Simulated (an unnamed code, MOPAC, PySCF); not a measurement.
Protons, H atoms and electrons added to or taken from [SiH3][SiH3]. Gas-phase values, no solvent. Strings in code marks are SMILES.

Quantity: vertical detachment energy (energy after one electron is removed minus that of the parent at the parent's geometry), in eV. Levels without diffuse functions put anions too high.

Level 1: frozen-core CCSD(T)/aug-cc-pVTZ // CAM-B3LYP-D3(BJ)/def2-TZVPD (unnamed code)
Level 2: CAM-B3LYP-D3(BJ)/def2-TZVPD (PySCF)
Level 3: minus the HOMO energy of HF/6-31G* // CAM-B3LYP-D3(BJ)/def2-TZVPD (PySCF)
Level 4: minus the HOMO energy of PM3 // CAM-B3LYP-D3(BJ)/def2-TZVPD (MOPAC)

```
species          level 1  level 2  level 3  level 4
---------------  -------  -------  -------  -------
`[SiH2-][SiH3]`     2.42     2.38     2.20     3.01
```
